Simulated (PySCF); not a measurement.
Gas-phase reaction: 2 Ga(CH3)3 + H2 ⇌ 2 GaH + 6 CH3

Method: PySCF energies plus ideal-gas RRHO corrections (1 bar). † marks an energy on the PBE0/def2-TZVP geometry and frequencies. CCSD(T) freezes the core. Open shells (unrestricted): CH3 (multiplicity 2); the rest are closed-shell singlets. Ga: all electrons, no relativistic terms. Methyl groups turn as free rotors in Ga(CH3)3. GaH: computed as isolated molecules; such fragments, hydroxides, amides, oligomers or adducts are transient or little studied in the gas. CCSD(T) isn't extrapolated to the basis-set limit. The harmonic model lacks anharmonicity and excited electronic states, which grow with temperature; levels with a mode under 35 cm⁻¹ are left out.

ΔH° and ΔS° at 298 K: CCSD(T)/def2-SVP† 1269 kJ, 724 J/K; HF/def2-TZVP† 830 kJ, 724 J/K; PBE/def2-TZVP† 1320 kJ, 724 J/K.

Task: With the heat capacities included, give log10 K (1 bar) at 800, 1000, 1600, 2000, 2500 K from CCSD(T)/def2-SVP†, HF/def2-TZVP†, PBE/def2-TZVP†.

Result: 
```
T (K)  CCSD(T)/def2-SVP†  HF/def2-TZVP†  PBE/def2-TZVP†
-----  -----------------  -------------  --------------
800                -44.7          -16.0           -48.1
1000               -28.2           -5.2           -30.9
1600                -3.6           10.7            -5.3
2000                 4.4           15.9             3.0
2500                10.7           19.9             9.6
```
